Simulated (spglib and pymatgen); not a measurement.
Space group P-1 (No. 2); a = 5.7288 Å, b = 5.7558 Å, c = 7.1272 Å, α = 70.79°, β = 88.36°, γ = 65.36°

| atom | site | symmetry | x | y | z |
|---|---|---|---|---|---|
| Pb | 2i | 1 | 0.2590 | 0.8917 | 0.2607 |
| C | 2i | 1 | 0.1244 | 0.3752 | 0.4997 |
| C | 2i | 1 | 0.6415 | 0.4560 | 0.0450 |
| O | 2i | 1 | 0.1265 | 0.1421 | 0.5733 |
| O | 2i | 1 | 0.6770 | 0.5915 | 0.1389 |
| O | 2i | 1 | 0.8192 | 0.2493 | 0.0155 |
| O | 2i | 1 | 0.3136 | 0.4180 | 0.4251 |

Task: List all atoms of the conventional cell.

Result: 14 atoms, in fractional coordinates:

```csv
atom,x,y,z
Pb,0.2590,0.8917,0.2607
Pb,0.7410,0.1083,0.7393
C,0.1244,0.3752,0.4997
C,0.8756,0.6248,0.5003
C,0.3585,0.5440,0.9550
C,0.6415,0.4560,0.0450
O,0.1265,0.1421,0.5733
O,0.8735,0.8579,0.4267
O,0.3230,0.4085,0.8611
O,0.6770,0.5915,0.1389
O,0.1808,0.7507,0.9845
O,0.8192,0.2493,0.0155
O,0.3136,0.4180,0.4251
O,0.6864,0.5820,0.5749
```

The structure is the DFT-relaxed one (GGA, GGA+U or r2SCAN) of Materials Project entry mp-22747. Worked out with spglib and pymatgen to 0.01 Å.
